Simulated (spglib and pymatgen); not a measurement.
**Yb$_{2}$Cu$_{3}$Te$_{4}$(ClO$_{3}$)$_{4}$: one structure**

An unreduced description of a crystal follows.

```xyz
25
Lattice="1.7572 6.1902 -9.5770 2.0857 7.8496 0.0000 7.6551 7.8496 0.0000" Properties=species:S:1:pos:R:3 pbc="T T T"
Cl     3.3659     6.6156    -1.8064
Cl     7.4123    12.0356    -1.7442
Cl     6.3827     8.6249    -3.2391
Cl     4.4220    11.0546    -3.3014
Cu     3.5209     4.7822    -0.6179
Cu     6.2278    10.4583    -4.4277
Cu     2.9682    10.7153    -7.3113
O      6.4049    12.1470    -5.2101
O      9.6450    17.7214    -5.5970
O      3.9465    11.5589    -9.0256
O      4.4050     9.3555    -6.3392
O      7.1009    12.0752    -8.2834
O      1.4469     4.4120    -6.3019
O      6.4441    14.8057    -8.6664
O      2.3045     7.1730    -5.9964
O     10.0589    17.0187    -8.3207
O      9.2013    14.2577    -8.6262
O      7.1475    14.4746    -5.9561
O      7.1866    17.1333    -9.4125
Te     8.0512    13.1401    -4.9735
Te     3.3012     8.4628    -5.0578
Te     8.2046    12.9678    -9.5648
Te     1.6975     2.1004    -0.0720
Yb     5.3880    13.3182    -7.2165
Yb     8.2035    15.9621    -7.4061
```

Task: What is the symmetry of this crystal? Give space group, standard cell and sites.

Result: Triclinic, point group -1, Pearson symbol aP25; the primitive cell holds 25 atoms. Sites, in one of the equivalent choices of origin:

Space group P-1 (No. 2); a = 5.5694 Å, b = 8.1220 Å, c = 9.7253 Å, α = 80.00°, β = 88.06°, γ = 75.12°

```json
[
 {"atom": "Yb", "site": "2i", "symmetry": "1", "x": "0.3105", "y": "0.8295", "z": "0.0099"},
 {"atom": "Cu", "site": "2i", "symmetry": "1", "x": "0.6036", "y": "0.4036", "z": "0.3011"},
 {"atom": "Cu", "site": "1c", "symmetry": "-1", "x": "0.0000", "y": "0.5000", "z": "0.0000"},
 {"atom": "Te", "site": "2i", "symmetry": "1", "x": "0.1720", "y": "0.1633", "z": "0.2353"},
 {"atom": "Te", "site": "2i", "symmetry": "1", "x": "0.1981", "y": "0.2427", "z": "0.7559"},
 {"atom": "Cl", "site": "2i", "symmetry": "1", "x": "0.2533", "y": "0.4547", "z": "0.4187"},
 {"atom": "Cl", "site": "2i", "symmetry": "1", "x": "0.7214", "y": "0.1438", "z": "0.4252"},
 {"atom": "O", "site": "2i", "symmetry": "1", "x": "0.4261", "y": "0.0510", "z": "0.8585"},
 {"atom": "O", "site": "2i", "symmetry": "1", "x": "0.8682", "y": "0.3547", "z": "0.1790"},
 {"atom": "O", "site": "2i", "symmetry": "1", "x": "0.0526", "y": "0.0197", "z": "0.1373"},
 {"atom": "O", "site": "2i", "symmetry": "1", "x": "0.3249", "y": "0.3053", "z": "0.1015"},
 {"atom": "O", "site": "2i", "symmetry": "1", "x": "0.0297", "y": "0.6747", "z": "0.1054"},
 {"atom": "O", "site": "2i", "symmetry": "1", "x": "0.5532", "y": "0.6360", "z": "0.2194"}
]
```

Coordinates from mp-1191603 of the Materials Project (computed, not measured). (spglib and pymatgen; tolerance 0.01 Å.)
